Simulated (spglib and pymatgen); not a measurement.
The cell below is in an arbitrary setting: basis, origin, orientation and order of atoms are not standard.

```xyz
5
Lattice="-0.6080 0.7046 5.1827 3.2785 -0.2733 1.7673 -7.2344 5.8137 10.3738" Properties=species:S:1:pos:R:3 pbc="T T T"
Li    -2.6374     2.6128     8.4315
Ni    -1.8351     3.6851    11.0547
Ni     0.4469     0.5625     2.3928
P     -3.9151     4.4584    11.0873
P     -4.7074     5.6029    12.7340
```

Find the space group, the conventional cell and the occupied Wyckoff positions.

Tetragonal, point group 4/mmm, Pearson symbol tI10; the primitive cell holds 5 atoms. Sites, in one of the equivalent choices of origin:

Space group I4/mmm (No. 139); a = 3.7345 Å, b = 3.7345 Å, c = 9.1111 Å, α = 90.00°, β = 90.00°, γ = 90.00°

```csv
atom,site,symmetry,x,y,z
Li,2a,4/mmm,0.0000,0.0000,0.0000
Ni,4d,-4m2,0.0000,0.5000,0.2500
P,4e,4mm,0.0000,0.0000,0.3817
```

Coordinates from mp-8310 of the Materials Project (computed, not measured). By spglib and pymatgen, symprec 0.01 Å.
